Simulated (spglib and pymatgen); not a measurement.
```cif
data_Lu6Y2
_chemical_formula_sum 'Y2 Lu6'
_space_group_name_H-M_alt 'P63/mmc'
_space_group_IT_number 194
_space_group_name_Hall '-P 6c 2c'
_cell_length_a 7.04186
_cell_length_b 7.04186
_cell_length_c 5.68920
_cell_angle_alpha 90.000
_cell_angle_beta 90.000
_cell_angle_gamma 120.000
loop_
_atom_site_label
_atom_site_type_symbol
_atom_site_symmetry_multiplicity
_atom_site_Wyckoff_symbol
_atom_site_fract_x
_atom_site_fract_y
_atom_site_fract_z
_atom_site_occupancy
Y1 Y 2 d 0.66667 0.33333 0.25000 1
Lu1 Lu 6 h 0.16478 0.32956 0.25000 1
```

Q: What layers does a cut along (001) meet, and what is the surface unit cell?

A: Surface mesh 7.042 Å × 7.042 Å, angle 120.0°, area 42.94 Å². The stacking repeats (up to a lateral shift) every 5.689 Å. Layers (atoms within 0.1 Å grouped), per mesh:

```csv
layer,height (Å),atoms,gap to next (Å)
1,0.00,Lu3 Y,2.84
2,2.84,Lu3 Y,2.84
```

The structure is the DFT-relaxed one (GGA, GGA+U or r2SCAN) of Materials Project entry mp-865596. Analysis: spglib and pymatgen, 0.01 Å.
